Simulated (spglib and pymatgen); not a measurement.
## LuIO: a form to analyse

LuIO: tetragonal, a = 3.8383 Å, b = 3.8383 Å, c = 9.3455 Å, α = 90.00°, β = 90.00°, γ = 90.00°.

Question: Compute d for (-1 3 -1) and (313) and their interplanar angle.

Answer: d(-1 3 -1) = 1.204 Å, d(313) = 1.131 Å, angle between normals 92.7°; both lie in the zone [1 0 -1].

Question: Compute d for (013) and (103) and their interplanar angle.

Answer: d(013) = 2.419 Å, d(103) = 2.419 Å, angle between normals 52.9°; both lie in the zone [3 3 -1].

Question: Give the spacings of the planes (121) and (1 1 -2) and the angle between them.

Answer: d(121) = 1.688 Å, d(1 1 -2) = 2.347 Å, angle between normals 44.3°; both lie in the zone [-5 3 -1].

The structure is the DFT-relaxed one (GGA, GGA+U or r2SCAN) of Materials Project entry mp-973585. By spglib and pymatgen, symprec 0.01 Å.
